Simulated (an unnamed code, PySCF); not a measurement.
Ti(Cl)2(NH2) (Cl2H2NTi), SMILES [Ti]([Cl])([NH2])[Cl] (connectivity only; charge and spin as stated), neutral, multiplicity 2. Atoms are numbered in the order given.

```xyz
6

Ti     0.0000     0.0000     0.2622
Cl     0.0000     1.9807    -0.7234
Cl     0.0000    -1.9807    -0.7234
N      0.0000     0.0000     2.1185
H      0.0000    -0.8337     2.7077
H      0.0000     0.8337     2.7077
```
Charge 0, spin multiplicity 2.

Geometry: r2SCAN-D4/def2-SVP. The multiplicity is an assumed one; no other spin state was optimised. The isomer is the one that the SMILES or the coordinates give; other isomers of the formula were not compared. The values are those of a single conformer.

Two levels are set side by side: PBE-D3(BJ)/def2-SVP (unnamed code) and r2SCAN-D4/def2-SVP (unnamed code). Each level has its own optimised geometry; the coordinates shown are those of the second. Frequencies come from the Hessian of PySCF at each geometry. Differences are taken from unrounded values.

```tsv
quantity	r2SCAN-D4	PBE-D3(BJ)	PBE-D3(BJ) minus r2SCAN-D4
mean bond length (Å)	1.665	1.668	0.004
bond Ti1–Cl2 (Å)	2.212	2.212	0.000
bond Ti1–Cl3 (Å)	2.212	2.212	0.000
bond Ti1–N4 (Å)	1.856	1.862	0.005
bond N4–H5 (Å)	1.021	1.028	0.007
bond N4–H6 (Å)	1.021	1.028	0.007
highest harmonic wavenumber (cm⁻¹)	3621	3540	-81
mean harmonic wavenumber (cm⁻¹)	980	959	-21
zero-point energy (kcal/mol)	16.81	16.45	-0.36
```
